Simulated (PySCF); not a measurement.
Gas-phase reaction: 3 CH3NH2 + 2 C → 3 CH2NH + 2 CH3

Computed with PySCF and rigid-rotor harmonic-oscillator thermochemistry at 1 bar. † marks an energy on the PBE0/def2-TZVP geometry and frequencies; other levels use their own. MP2 and CCSD(T) freeze the core. 6-31G* has spherical d functions here. Open shells (unrestricted): C (multiplicity 3, electronic degeneracy 9), CH3 (multiplicity 2); the rest are closed-shell singlets. Spin-orbit splitting is ignored; it lowers the true energy and changes the entropy of C. B3LYP is the form with VWN-RPA correlation. CH2NH: computed as isolated molecules; such fragments, hydroxides, amides, oligomers or adducts are transient or little studied in the gas. MP2 isn't extrapolated to the basis-set limit; its ΔH°(298 K) is -816.3 kJ in def2-SVP and -809.7 kJ in def2-TZVPP. CCSD(T) isn't extrapolated to the basis-set limit; its ΔH°(298 K) is -800.4 kJ in def2-SVP and -785.7 kJ in def2-TZVPP. The harmonic model lacks anharmonicity and excited electronic states, which grow with temperature; levels with a mode under 35 cm⁻¹ are left out. Internal rotation in CH3NH2 is treated as a harmonic vibration of one conformer, which makes the entropy rough.

ΔH° and ΔS° at 298 K: B3LYP/6-31G* -834 kJ, 37 J/K; CCSD(T)/def2-SVP† -800 kJ, 33 J/K; M06-2X/def2-TZVP† -803 kJ, 33 J/K; MP2/def2-SVP† -816 kJ, 33 J/K; PBE/def2-TZVP† -888 kJ, 33 J/K.

With the heat capacities included, give log10 K (1 bar) at 600, 1000, 1800, 2000, 2500 K from B3LYP/6-31G*, CCSD(T)/def2-SVP†, M06-2X/def2-TZVP†, MP2/def2-SVP†, PBE/def2-TZVP†.


```
T (K)  B3LYP/6-31G*  CCSD(T)/def2-SVP†  M06-2X/def2-TZVP†  MP2/def2-SVP†  PBE/def2-TZVP†
-----  ------------  -----------------  -----------------  -------------  --------------
600            74.5               71.4               71.6           72.8            79.0
1000           45.4               43.4               43.6           44.2            48.0
1800           25.8               24.5               24.6           25.0            27.1
2000           23.3               22.1               22.2           22.5            24.4
2500           18.8               17.8               17.8           18.1            19.6
```
